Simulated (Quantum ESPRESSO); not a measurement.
```xyz
5
Lattice="3.6198 0.0000 0.0000 -1.8099 3.1348 0.0000 0.0000 0.0000 6.4382" Properties=species:S:1:pos:R:3 pbc="T T T"
Zr     1.8099     1.0449     1.9047
Zr     0.0000     2.0899     4.5335
S      0.0000     0.0000     0.0000
N      0.0000     2.0899     2.3542
N      1.8099     1.0449     4.0839
```
Geometry: a computed entry of the Materials Project; it was not checked against measured cells. It is Zr2SN2 in P-3m1; whether this form has been observed was not checked. Stability against distortions was not tested. The run has no spin polarisation.

A lattice sum over point charges, one formal value an element (Zr +4, S -2, N -3), with no Sternheimer factor, costs far less than a self-consistent run. Taken along the main axis of each site's self-consistent tensor, it gives:

```csv
site,"V along that axis, point charges (a.u.)"
"Zr (atoms 1, 2)",0.016
S (atom 3),0.021
"N (atoms 4, 5)",-0.046
```

Problem. How do the values of a PBE PAW density (pw.x of a modified build of Quantum ESPRESSO, JTH datasets) with the all-electron reconstruction of Petrilli and co-workers compare?

Solution. 
| site | Vzz, PAW (a.u.) | PAW over point charges |
|---|---|---|
| Zr | 0.453 | 29 |
| S | 0.258 | 13 |
| N | -0.043 | 1.0 |
  Cores are frozen. Against all-electron runs on small test molecules, this scheme's |Vzz| missed by −3 % on S, under 1 % on N. Zr had no test against all-electron runs.
